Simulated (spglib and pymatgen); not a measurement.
**SrI2: a form to analyse**

The cell below is in an arbitrary setting: basis, origin, orientation and order of atoms are not standard.

```xyz
24
Lattice="2.4583 11.8164 -12.5808 11.2649 0.5956 -2.3187 -5.6316 -5.5396 -1.2242" Properties=species:S:1:pos:R:3 pbc="T T T"
I      0.7028     6.7434   -12.9944
I      5.1493    -3.5769    -4.2805
I      6.5979     6.6781   -13.2295
I     10.2140     6.1042    -9.7372
I     -2.3670    -1.8951    -3.4126
I      1.4693     3.6231   -10.4796
I      2.6978     7.7860    -8.8692
I      8.3206     3.3220    -6.4572
I      9.6026     9.2821   -12.7362
I      5.3159     0.7179    -6.9505
I      2.5311     3.4912    -6.1992
I      2.0362    -0.5185    -3.7988
I      6.3778     0.5860    -2.6701
I     -0.4735     0.8871    -6.6925
I      3.7075     9.3474   -12.5011
I      5.8109     4.7276    -9.3510
Sr     2.3019     1.0234    -8.6153
Sr     3.6687     6.0390   -11.5000
Sr     7.3707     1.8159    -9.4201
Sr     5.5452     3.1857    -4.5345
Sr     0.4764     2.3932    -3.7296
Sr     6.6366     9.9865   -14.2306
Sr    11.7054    10.7790   -15.0354
Sr    -1.4001     5.2466   -10.6952
```

Question: Determine the space group and list the independent atoms.

Answer: Orthorhombic, point group mmm, Pearson symbol oP24; the primitive cell holds 24 atoms. Sites, in one of the equivalent choices of origin:

Space group Pbca (No. 61); a = 7.9938 Å, b = 15.4935 Å, c = 8.2903 Å, α = β = γ = 90.00°

| atom | site | symmetry | x | y | z |
|---|---|---|---|---|---|
| Sr | 8c | 1 | 0.2243 | 0.3895 | 0.4500 |
| I | 8c | 1 | 0.3405 | 0.2967 | 0.1091 |
| I | 8c | 1 | 0.0047 | 0.0331 | 0.2668 |

The structure is the DFT-relaxed one (GGA, GGA+U or r2SCAN) of Materials Project entry mp-23181. By spglib and pymatgen, symprec 0.01 Å.
